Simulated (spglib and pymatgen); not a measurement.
Space group P2₁/c (No. 14); a = 4.0722 Å, b = 6.6257 Å, c = 10.2177 Å, α = γ = 90.00°, β = 105.36°

```
atom  site  symmetry       x       y       z
----  ----  --------  ------  ------  ------
Pr      4e         1  0.0801  0.1844  0.3579
P       4e         1  0.4671  0.3366  0.1616
P       4e         1  0.6920  0.1204  0.0456
```

### Question
Expand the sites to the full conventional cell.

### Answer
12 atoms, in fractional coordinates:

| atom | x | y | z |
|---|---|---|---|
| Pr | 0.0801 | 0.1844 | 0.3579 |
| Pr | 0.0801 | 0.3156 | 0.8579 |
| Pr | 0.9199 | 0.6844 | 0.1421 |
| Pr | 0.9199 | 0.8156 | 0.6421 |
| P | 0.4671 | 0.1634 | 0.6616 |
| P | 0.4671 | 0.3366 | 0.1616 |
| P | 0.5329 | 0.6634 | 0.8384 |
| P | 0.5329 | 0.8366 | 0.3384 |
| P | 0.3080 | 0.6204 | 0.4544 |
| P | 0.3080 | 0.8796 | 0.9544 |
| P | 0.6920 | 0.1204 | 0.0456 |
| P | 0.6920 | 0.3796 | 0.5456 |

Structure: Materials Project mp-1095637, relaxed with DFT. Analysis: spglib and pymatgen, 0.01 Å.
